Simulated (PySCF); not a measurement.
Gas-phase reaction: 3 B₂H₆ + 6 N ⇌ 2 borazine + 3 H₂

Computed with PySCF (xtb for GFN2) and rigid-rotor harmonic-oscillator thermochemistry at 1 bar. † marks an energy on the PBE0/def2-TZVP geometry and frequencies; other levels use their own. MP2 freezes the core. 6-31G* has spherical d functions here. Open shells (unrestricted): N (multiplicity 4); the rest are closed-shell singlets. GFN2 has no spin-polarisation term. B3LYP is the form with VWN-RPA correlation. MP2 isn't extrapolated to the basis-set limit.

```tsv
level	ΔH°(298 K), kJ
B3LYP/6-31G*	-3882
B3LYP/def2-TZVP†	…
GFN2-xTB	-5828
HF/6-31G*	…
M06-2X/def2-TZVP†	-3982
MP2/def2-SVP†	-3827
PBE/def2-SVP	-4212
PBE0/def2-SVP†	…
PBE0/def2-TZVP	…
r2SCAN/def2-TZVP†	-3880
LDA/def2-TZVP†	-4642
```

Task: Fill in the missing entries.

Result: 
- B3LYP/def2-TZVP†, ΔH°(298 K), kJ: -3956
- HF/6-31G*, ΔH°(298 K), kJ: -2395
- PBE0/def2-SVP†, ΔH°(298 K), kJ: -4020
- PBE0/def2-TZVP, ΔH°(298 K), kJ: -3936
